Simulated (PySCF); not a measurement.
Gas-phase reaction: 2 C2H5 + 4 CH3SiH2 ⇌ vinylsilane + 3 ethylsilane

Energies from PySCF, thermal terms from the rigid-rotor harmonic-oscillator model, ideal gas at 1 bar. † marks an energy on the PBE0/def2-TZVP geometry and frequencies; other levels use their own. MP2 and CCSD(T) freeze the core. 6-31G* has spherical d functions here. Open shells (unrestricted): C2H5 (multiplicity 2), CH3SiH2 (multiplicity 2); the rest are closed-shell singlets. B3LYP is the form with VWN-RPA correlation. CH3SiH2: computed as isolated molecules; such fragments, hydroxides, amides, oligomers or adducts are transient or little studied in the gas. MP2 isn't extrapolated to the basis-set limit. CCSD(T) isn't extrapolated to the basis-set limit.

| level | ΔH°(298 K), kJ |
|---|---|
| B3LYP/6-31G* | -758 |
| CCSD(T)/def2-TZVPP† | ? |
| MP2/def2-SVP† | ? |
| MP2/def2-TZVPP† | -829 |
| PBE0/def2-QZVP† | -739 |
| r2SCAN/def2-TZVP† | ? |
| LDA/def2-TZVP† | ? |
| ωB97X-V/def2-TZVP† | -834 |

Question: Fill in the missing entries.

Answer: 
- CCSD(T)/def2-TZVPP†, ΔH°(298 K), kJ: -811
- MP2/def2-SVP†, ΔH°(298 K), kJ: -807
- r2SCAN/def2-TZVP†, ΔH°(298 K), kJ: -711
- LDA/def2-TZVP†, ΔH°(298 K), kJ: -879
